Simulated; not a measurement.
# S on Au(111): change of the work function, part 2 of 4

How does S on the fcc site change the work function of Au(111) as the layer fills?

Plane-wave DFT, PBE, built-in PAW.

So far, work function, upper face (eV): step 2 (the clean slab) 5.16.

## Step 3: Adsorbate added, k-mesh 4×4×1, coverage 0.111 ML

System of this step: Au36S (S/Au(111)). The cell holds 37 atoms: 36 Au and 1 S. Cell: a = 8.655 Å, b = 8.655 Å, c = 27.133 Å, α = 90.0°, β = 90.0°, γ = 60.0°. Vacuum lies along c.

The clean slab as it ended is repeated in the plane and the adsorbate is set on one face; the cell's size fixes the coverage, and the k-mesh shrinks with it to keep the sampling density about even. Adsorbate and upper layers relax, since the dipole depends on the height.

input.yaml reads:

```yaml
crystal:
  lattice:
    - [8.6549870016, 0.0, 0.0]
    - [4.3274935008, 7.4954386128, 0.0]
    - [0.0, 0.0, 27.1325821463]
  atoms:
    - { symbol: Au, position: [0.0, 0.0, 0.3317045149] }
    - { symbol: Au, position: [0.1111111111, 0.1111111111, 0.4185222415] }
    - { symbol: Au, position: [0.2222222222, 0.2222222222, 0.5083406596] }
    - { symbol: Au, position: [0.0, 0.0, 0.6004621817] }
    - { symbol: Au, position: [0.0, 0.3333333333, 0.3317045149] }
    - { symbol: Au, position: [0.1111111111, 0.4444444444, 0.4185222415] }
    - { symbol: Au, position: [0.2222222222, 0.5555555556, 0.5083406596] }
    - { symbol: Au, position: [0.0, 0.3333333333, 0.6004621817] }
    - { symbol: Au, position: [0.0, 0.6666666667, 0.3317045149] }
    - { symbol: Au, position: [0.1111111111, 0.7777777778, 0.4185222415] }
    - { symbol: Au, position: [0.2222222222, 0.8888888889, 0.5083406596] }
    - { symbol: Au, position: [0.0, 0.6666666667, 0.6004621817] }
    - { symbol: Au, position: [0.3333333333, 0.0, 0.3317045149] }
    - { symbol: Au, position: [0.4444444444, 0.1111111111, 0.4185222415] }
    - { symbol: Au, position: [0.5555555556, 0.2222222222, 0.5083406596] }
    - { symbol: Au, position: [0.3333333333, 0.0, 0.6004621817] }
    - { symbol: Au, position: [0.3333333333, 0.3333333333, 0.3317045149] }
    - { symbol: Au, position: [0.4444444444, 0.4444444444, 0.4185222415] }
    - { symbol: Au, position: [0.5555555556, 0.5555555556, 0.5083406596] }
    - { symbol: Au, position: [0.3333333333, 0.3333333333, 0.6004621817] }
    - { symbol: Au, position: [0.3333333333, 0.6666666667, 0.3317045149] }
    - { symbol: Au, position: [0.4444444444, 0.7777777778, 0.4185222415] }
    - { symbol: Au, position: [0.5555555556, 0.8888888889, 0.5083406596] }
    - { symbol: Au, position: [0.3333333333, 0.6666666667, 0.6004621817] }
    - { symbol: Au, position: [0.6666666667, 0.0, 0.3317045149] }
    - { symbol: Au, position: [0.7777777778, 0.1111111111, 0.4185222415] }
    - { symbol: Au, position: [0.8888888889, 0.2222222222, 0.5083406596] }
    - { symbol: Au, position: [0.6666666667, 0.0, 0.6004621817] }
    - { symbol: Au, position: [0.6666666667, 0.3333333333, 0.3317045149] }
    - { symbol: Au, position: [0.7777777778, 0.4444444444, 0.4185222415] }
    - { symbol: Au, position: [0.8888888889, 0.5555555556, 0.5083406596] }
    - { symbol: Au, position: [0.6666666667, 0.3333333333, 0.6004621817] }
    - { symbol: Au, position: [0.6666666667, 0.6666666667, 0.3317045149] }
    - { symbol: Au, position: [0.7777777778, 0.7777777778, 0.4185222415] }
    - { symbol: Au, position: [0.8888888889, 0.8888888889, 0.5083406596] }
    - { symbol: Au, position: [0.6666666667, 0.6666666667, 0.6004621817] }
    - { symbol: S, position: [0.1111111111, 0.1111111111, 0.6682954851] }
kpoints:
  mp_grid: { grid: [4, 4, 1] }
hamiltonian:
  xc: pbe
scf:
  occupations: { method: fermi_dirac, width: 0.1 }
  convergence: { dr2_threshold: 1.0e-08 }
efield:
  axis: 3
  dipole_correction: true
  ramp_position: 0.97
  ramp_width: 0.06
relax:
  f_tol: 0.02
  max_steps: 60
  constraints:
    - { sites: [0, 1, 4, 5, 8, 9, 12, 13, 16, 17, 20, 21, 24, 25, 28, 29, 32, 33] }
output:
  write_potential: true
  write_density: true
  volumetric_format: npy
```

On the command line:

```bash
> dft run input.yaml --threads 4 --pin off --max-ram 16384MiB --backend cpu --events-out ev --progress --plain --runs-dir out
```

Numbers of over 12 decimals in the logs are rounded to 6 here.

The program printed:

```text
[...]
Crystal: 37 atoms, lattice volume = 1760.170 Å³
Basis set: ecut = 420 eV, 34429 PW (Γ), exchange–correlation on 120×120×384 points (8 copies of the dense FFT grid, shifted against one another)
Bands: 414, of which v1, the nominal top of the filled ones, is band 345 counted from 1 (344 counted from 0)
Symmetry: 6 space group operations
[...]
k-points: 4 of 16 (time reversal used)
[...]
SCF iter   1: F=—  HF=-474272.289966 eV  |F-HF|=—  |Δ(HF+E_count)|=         —  Δρ=2.76e-3  dr2=1.97e0  ethr=1.77e-3  p=-0.102 e·Å  D=-1.05e-2 V/Å  ΔV_dip=0.28 eV  dr2_dipole=3.32e-4  V_vac-E_F(+/−)=4.93/4.65 eV  ⟨swp⟩=6.8  Hψ=6597  notcnv=0  defer=167
[...]
SCF iter  10: F=-474272.228902 eV  HF=-474272.228902 eV  |F-HF|=1.80e-8  |Δ(HF+E_count)|=   9.86e-8  Δρ=2.65e-7  dr2=5.60e-9  ethr=1.45e-12  p=-0.082 e·Å  D=-8.41e-3 V/Å  ΔV_dip=0.23 eV  dr2_dipole=4.28e-10  V_vac-E_F(+/−)=5.36/5.13 eV  ⟨swp⟩=10.0  Hψ=10654  notcnv=0
SCF 1 converged in 10 iterations: F = -474272.228902 eV  dr2 = 5.60e-9
[...]
relax step   1: F+E_penalty+E_count = -474272.22890228 eV  Δ(F+E_penalty+E_count) = +0.000e0 eV  max|allowed force component| = 7.074e-1 eV/Å  Δτ_max = 0.0000 Å  (10 SCF iters, accepted)
[...]
SCF iter   9: F=-474272.355021 eV  HF=-474272.355021 eV  |F-HF|=1.87e-8  |Δ(HF+E_count)|=   6.93e-8  Δρ=3.01e-7  dr2=2.01e-9  ethr=1.45e-12  p=-0.074 e·Å  D=-7.61e-3 V/Å  ΔV_dip=0.21 eV  dr2_dipole=5.22e-12  V_vac-E_F(+/−)=5.34/5.13 eV  ⟨swp⟩=9.2  Hψ=10819  notcnv=0
SCF 2 converged in 9 iterations: F = -474272.355021 eV  dr2 = 2.01e-9
[...]
relax step   2: F+E_penalty+E_count = -474272.35502080 eV  Δ(F+E_penalty+E_count) = -1.261e-1 eV  max|allowed force component| = 7.847e-1 eV/Å  Δτ_max = 0.1611 Å  (9 SCF iters, accepted)
SCF iter   1: F=—  HF=-474272.466247 eV  |F-HF|=—  |Δ(HF+E_count)|=         —  Δρ=1.30e-3  dr2=6.91e-2  ethr=2.69e-5  p=-0.074 e·Å  D=-7.61e-3 V/Å  ΔV_dip=0.21 eV  dr2_dipole=1.22e-2  V_vac-E_F(+/−)=5.33/5.13 eV  ⟨swp⟩=6.0  Hψ=4816  notcnv=0  defer=178
[...]
SCF iter   8: F=-474272.461999 eV  HF=-474272.461999 eV  |F-HF|=5.36e-8  |Δ(HF+E_count)|=   1.15e-7  Δρ=4.34e-7  dr2=6.25e-9  ethr=1.45e-12  p=-0.057 e·Å  D=-5.85e-3 V/Å  ΔV_dip=0.16 eV  dr2_dipole=1.05e-9  V_vac-E_F(+/−)=5.29/5.13 eV  ⟨swp⟩=8.0  Hψ=11333  notcnv=0
SCF 3 converged in 8 iterations: F = -474272.461999 eV  dr2 = 6.25e-9
[...]
relax step   3: F+E_penalty+E_count = -474272.46199917 eV  Δ(F+E_penalty+E_count) = -1.070e-1 eV  max|allowed force component| = 1.018e-1 eV/Å  Δτ_max = 0.0437 Å  (8 SCF iters, accepted)
[...]
relax step   4: F+E_penalty+E_count = -474272.46665489 eV  Δ(F+E_penalty+E_count) = -4.656e-3 eV  max|allowed force component| = 2.537e-2 eV/Å  Δτ_max = 0.0236 Å  (7 SCF iters, accepted)
SCF iter   1: F=—  HF=-474272.466647 eV  |F-HF|=—  |Δ(HF+E_count)|=         —  Δρ=5.02e-4  dr2=3.76e-3  ethr=6.69e-6  p=-0.055 e·Å  D=-5.63e-3 V/Å  ΔV_dip=0.15 eV  dr2_dipole=4.42e-5  V_vac-E_F(+/−)=5.28/5.13 eV  ⟨swp⟩=6.0  Hψ=4620  notcnv=0  defer=110
[...]
SCF iter   7: F=-474272.468028 eV  HF=-474272.468028 eV  |F-HF|=5.33e-8  |Δ(HF+E_count)|=   1.07e-7  Δρ=4.12e-7  dr2=3.29e-9  ethr=1.45e-12  p=-0.055 e·Å  D=-5.62e-3 V/Å  ΔV_dip=0.15 eV  dr2_dipole=1.85e-11  V_vac-E_F(+/−)=5.28/5.13 eV  ⟨swp⟩=10.0  Hψ=11065  notcnv=0
SCF 5 converged in 7 iterations: F = -474272.468028 eV  dr2 = 3.29e-9
relax step   5: F+E_penalty+E_count = -474272.46802782 eV  Δ(F+E_penalty+E_count) = -1.373e-3 eV  max|allowed force component| = 2.886e-3 eV/Å  Δτ_max = 0.0208 Å  (7 SCF iters, accepted)
NSCF: frozen V_eff on 4 k-points
[...]
WARN: The output density's exchange-correlation potential varies sharply where the density is thin. Do not read a vacuum level from v_tot or v_xc, or from such a field of the output density. On a cell that repeats whose density bears no net charge and no dipole along the vacuum's axis use v_es (v_loc + v_h of the components); under efield.dipole_correction with no amplitude use v_es + v_field, which holds any externa [...]
SCF converged after 7 iterations
Free energy (F): -474272.468028 eV
[...]
Internal energy: -474271.955047 eV  (E = F + TS)
E sigma→0 (E₀):  -474272.211538 eV
Entropy (-TS):   -0.512980 eV (-13.864 meV/atom)
Fermi energy:    3.902625 eV
Dipole field:    D = -0.005614 V/Å  (p = -0.054608 e·Å, saw-weighted, corrected)
Work function:   Φ+ = 5.2839 eV   Φ− = 5.1316 eV
[...]
--- Forces (eV/Å), atoms counted from 1 ---
  atom   1  Au     0.01651171     0.00953304    -0.47797632
  atom   2  Au    -0.00000000     0.00000000     0.53523066
  atom   3  Au     0.00052102     0.00030081     0.00025507
  atom   4  Au    -0.00057522    -0.00033210     0.00288618
  atom   5  Au     0.00000000    -0.01906608    -0.47797632
  atom   6  Au    -0.00804809    -0.00973356     0.46447109
  atom   7  Au    -0.00017201     0.00009931    -0.00028482
  atom   8  Au     0.00000000     0.00066421     0.00288618
  atom   9  Au    -0.00301901     0.00174303    -0.49975515
  atom  10  Au     0.00440546     0.01183663     0.46447109
  atom  11  Au     0.00000000    -0.00060163     0.00025507
  atom  12  Au    -0.00045853     0.00026473    -0.00135996
  atom  13  Au    -0.01651171     0.00953304    -0.47797632
  atom  14  Au    -0.01245356    -0.00210307     0.46447109
  atom  15  Au     0.00000000    -0.00019862    -0.00028482
  atom  16  Au     0.00057522    -0.00033210     0.00288618
  atom  17  Au    -0.00678699    -0.00391847    -0.50448066
  atom  18  Au    -0.00000000     0.00000000     0.44337754
  atom  19  Au     0.00017201     0.00009931    -0.00028482
  atom  20  Au    -0.00030848    -0.00017810    -0.00128147
  atom  21  Au     0.00000000     0.00783694    -0.50448066
  atom  22  Au    -0.00440546     0.01183663     0.46447109
  atom  23  Au    -0.00008468     0.00004889    -0.00052516
  atom  24  Au     0.00000000     0.00035620    -0.00128147
  atom  25  Au    -0.00000000    -0.00348605    -0.49975515
  atom  26  Au     0.01245356    -0.00210307     0.46447109
  atom  27  Au    -0.00052102     0.00030081     0.00025507
  atom  28  Au     0.00000000    -0.00052946    -0.00135996
  atom  29  Au     0.00678699    -0.00391847    -0.50448066
  atom  30  Au     0.00804809    -0.00973356     0.46447109
  atom  31  Au    -0.00000000    -0.00009778    -0.00052516
  atom  32  Au     0.00030848    -0.00017810    -0.00128147
  atom  33  Au     0.00301901     0.00174303    -0.49975515
  atom  34  Au     0.00000000     0.00000000     0.68285196
  atom  35  Au     0.00008468     0.00004889    -0.00052516
  atom  36  Au     0.00045853     0.00026473    -0.00135996
  atom  37  S      0.00000000     0.00000000    -0.00070335
  max |Σ_I F_I| component: 1.65e-5 eV/Å
--- Band table (eV) ---
  k-point 0: bands = [... 341 lower, 2.5215, 2.5518, 2.8963, 3.1297, 3.1297, 3.1567, 3.8460, 3.8460, ... 65 higher]
  k-point 1: bands = [... 341 lower, 2.8285, 2.8916, 2.9979, 3.2902, 3.4472, 3.8858, 4.2045, 4.2311, ... 65 higher]
  k-point 2: bands = [... 341 lower, 3.8502, 3.8689, 3.8934, 3.9135, 3.9980, 4.1308, 4.3859, 4.5054, ... 65 higher]
  k-point 3: bands = [... 341 lower, 3.6955, 3.8852, 3.9046, 3.9227, 4.0983, 4.1813, 4.3215, 4.4406, ... 65 higher]
--- Relaxed structure (5 steps of the walk, 5 accepted, 0 SCFs on fresh bases) ---
  F+E_penalty+E_count = -474272.46802782 eV   max|allowed force component| = 2.886e-3 eV/Å
  atoms:
    - { symbol: Au, position: [1.1111113280699722e-11, 1.111111328069972e-11, 0.3317045149] }
    - { symbol: Au, position: [0.111111, 0.111111, 0.418522] }
    - { symbol: Au, position: [0.221205, 0.221205, 0.509670] }
    - { symbol: Au, position: [-0.00829285, -0.00829285, 0.603485] }
    - { symbol: Au, position: [1.1111112030448567e-11, 0.333333, 0.3317045149] }
    - { symbol: Au, position: [0.111111, 0.444444, 0.418522] }
    - { symbol: Au, position: [0.220848, 0.556243, 0.507391] }
    - { symbol: Au, position: [-0.00829285, 0.349919, 0.603485] }
    - { symbol: Au, position: [-2.2222168549745902e-11, 0.666667, 0.3317045149] }
    - { symbol: Au, position: [0.111111, 0.777778, 0.418522] }
    - { symbol: Au, position: [0.221205, 0.890923, 0.509670] }
    - { symbol: Au, position: [-0.000212222, 0.666773, 0.599431] }
    - { symbol: Au, position: [0.333333, 1.111111328069972e-11, 0.3317045149] }
    - { symbol: Au, position: [0.444444, 0.111111, 0.418522] }
    - { symbol: Au, position: [0.556243, 0.220848, 0.507391] }
    - { symbol: Au, position: [0.349919, -0.00829285, 0.603485] }
    - { symbol: Au, position: [0.333333, 0.333333, 0.3317045149] }
    - { symbol: Au, position: [0.444444, 0.444444, 0.418522] }
    - { symbol: Au, position: [0.556243, 0.556243, 0.507391] }
    - { symbol: Au, position: [0.335362, 0.335362, 0.598181] }
    - { symbol: Au, position: [0.333333, 0.666667, 0.3317045149] }
    - { symbol: Au, position: [0.444444, 0.777778, 0.418522] }
    - { symbol: Au, position: [0.552256, 0.890538, 0.509229] }
    - { symbol: Au, position: [0.335362, 0.662610, 0.598181] }
    - { symbol: Au, position: [0.666667, -2.2222204306928896e-11, 0.3317045149] }
    - { symbol: Au, position: [0.777778, 0.111111, 0.418522] }
    - { symbol: Au, position: [0.890923, 0.221205, 0.509670] }
    - { symbol: Au, position: [0.666773, -0.000212222, 0.599431] }
    - { symbol: Au, position: [0.666667, 0.333333, 0.3317045149] }
    - { symbol: Au, position: [0.777778, 0.444444, 0.418522] }
    - { symbol: Au, position: [0.890538, 0.552256, 0.509229] }
    - { symbol: Au, position: [0.662610, 0.335362, 0.598181] }
    - { symbol: Au, position: [0.666667, 0.666667, 0.3317045149] }
    - { symbol: Au, position: [0.777778, 0.777778, 0.418522] }
    - { symbol: Au, position: [0.890538, 0.890538, 0.509229] }
    - { symbol: Au, position: [0.666773, 0.666773, 0.599431] }
    - { symbol: S, position: [0.111111, 0.111111, 0.662608] }
```

Elapsed: 15 min, on 4 threads of Arm Neoverse V1, shared host; peak memory 12 GiB; 45 min of CPU time.

The steps of the relaxation:

| step | energy less that of the first step (eV) | largest force component (eV/Å) |
| --- | --- | --- |
| 1 | 0.0000 | 0.7074 |
| 2 | -0.1261 | 0.7847 |
| 3 | -0.2331 | 0.1018 |
| 4 | -0.2378 | 0.0254 |
| 5 | -0.2391 | 0.0029 |

The run keeps the 6 symmetry operations that it works with, so distortions that break them were not tested.

The atoms that moved most (Å):

| atom | dx | dy | dz | length |
| --- | --- | --- | --- | --- |
| S37 | 0.000 | 0.000 | -0.154 | 0.154 |
| Au16 | 0.108 | -0.062 | 0.082 | 0.149 |
| Au4 | -0.108 | -0.062 | 0.082 | 0.149 |
| Au8 | 0.000 | 0.124 | 0.082 | 0.149 |
| Au24 | 0.000 | -0.030 | -0.062 | 0.069 |
| Au20 | 0.026 | 0.015 | -0.062 | 0.069 |
| Au32 | -0.026 | 0.015 | -0.062 | 0.069 |
| Au11 | 0.000 | 0.015 | 0.036 | 0.039 |

The relaxed structure:

```cif
data_structure
_symmetry_space_group_name_H-M 'P 1'
_symmetry_Int_Tables_number 1
_cell_length_a 8.6550
_cell_length_b 8.6550
_cell_length_c 27.1326
_cell_angle_alpha 90.000
_cell_angle_beta 90.000
_cell_angle_gamma 60.000
_cell_volume 1760.17
loop_
_atom_site_label
_atom_site_type_symbol
_atom_site_fract_x
_atom_site_fract_y
_atom_site_fract_z
_atom_site_occupancy
Au1 Au 0.00000 0.00000 0.33170 1
Au2 Au 0.11111 0.11111 0.41852 1
Au3 Au 0.22121 0.22121 0.50967 1
Au4 Au 0.99171 0.99171 0.60348 1
Au5 Au 0.00000 0.33333 0.33170 1
Au6 Au 0.11111 0.44444 0.41852 1
Au7 Au 0.22085 0.55624 0.50739 1
Au8 Au 0.99171 0.34992 0.60348 1
Au9 Au 0.00000 0.66667 0.33170 1
Au10 Au 0.11111 0.77778 0.41852 1
Au11 Au 0.22121 0.89092 0.50967 1
Au12 Au 0.99979 0.66677 0.59943 1
Au13 Au 0.33333 0.00000 0.33170 1
Au14 Au 0.44444 0.11111 0.41852 1
Au15 Au 0.55624 0.22085 0.50739 1
Au16 Au 0.34992 0.99171 0.60348 1
Au17 Au 0.33333 0.33333 0.33170 1
Au18 Au 0.44444 0.44444 0.41852 1
Au19 Au 0.55624 0.55624 0.50739 1
Au20 Au 0.33536 0.33536 0.59818 1
Au21 Au 0.33333 0.66667 0.33170 1
Au22 Au 0.44444 0.77778 0.41852 1
Au23 Au 0.55226 0.89054 0.50923 1
Au24 Au 0.33536 0.66261 0.59818 1
Au25 Au 0.66667 0.00000 0.33170 1
Au26 Au 0.77778 0.11111 0.41852 1
Au27 Au 0.89092 0.22121 0.50967 1
Au28 Au 0.66677 0.99979 0.59943 1
Au29 Au 0.66667 0.33333 0.33170 1
Au30 Au 0.77778 0.44444 0.41852 1
Au31 Au 0.89054 0.55226 0.50923 1
Au32 Au 0.66261 0.33536 0.59818 1
Au33 Au 0.66667 0.66667 0.33170 1
Au34 Au 0.77778 0.77778 0.41852 1
Au35 Au 0.89054 0.89054 0.50923 1
Au36 Au 0.66677 0.66677 0.59943 1
S37 S 0.11111 0.11111 0.66261 1
```

Numbers from this step:

```
energy at zero smearing        : -474272.2115 eV
work function, upper face      : 5.284 eV
work function, lower face      : 5.132 eV
dipole along the normal        : -0.05461 e·Å
step between the vacuum levels : 0.1523 eV
```

Running mean over 2.356 Å of the planar mean; the ramp of the sawtooth is left out. The electron's electrostatic potential energy less the Fermi level by z:

| z (Å) | electron's electrostatic potential energy less the Fermi level (eV) |
| --- | --- |
| 3.5 | 5.13 |
| 4.0 | 5.13 |
| 4.5 | 5.13 |
| 5.0 | 5.13 |
| 5.5 | 5.12 |
| 6.0 | 5.07 |
| 6.5 | 4.88 |
| 7.0 | 4.06 |
| 7.5 | 1.11 |
| 8.0 | -3.43 |
| 8.5 | -7.05 |
| 9.0 | -8.27 |
| 9.5 | -8.54 |
| 10.0 | -8.63 |
| 10.5 | -8.69 |
| 11.0 | -8.72 |
| 11.5 | -8.64 |
| 12.0 | -8.21 |
| 12.5 | -7.88 |
| 13.0 | -8.02 |
| 13.5 | -8.46 |
| 14.0 | -8.47 |
| 14.5 | -7.87 |
| 15.0 | -7.44 |
| 15.5 | -7.65 |
| 16.0 | -8.23 |
| 16.5 | -8.18 |
| 17.0 | -6.36 |
| 17.5 | -2.31 |
| 18.0 | 1.78 |
| 18.5 | 3.78 |
| 19.0 | 4.51 |
| 19.5 | 4.97 |
| 20.0 | 5.21 |
| 20.5 | 5.27 |
| 21.0 | 5.28 |
| 21.5 | 5.28 |
| 22.0 | 5.28 |
| 22.5 | 5.28 |
| 23.0 | 5.28 |
| 23.5 | 5.28 |
| 24.0 | 5.28 |

The relaxation took 5 steps and lowered the energy by 0.24 eV; the largest force on the free atoms ends at 0.0029 eV/Å.

The covered face has 5.28 eV, +0.12 eV against the clean one; the bare back face has moved by +0.04 eV, a measure of how thin the slab is.

(Continued in part 3 of 4.)

[Logs are printed without paths, hosts, clocks, repeated set-up lines and the standing remarks that a program may print on its own settings, such as how far it seeks lower states.]

[Hosts, paths, dates, database ids (printed as entryN), source tags and the programs' standing remarks are cut or masked in the printed files.]

[Maps of the electrostatic potential energy from the program leave out the sawtooth potential of an applied field or a dipole correction, so their vacuum need not be flat; planar profiles and work functions include it.]
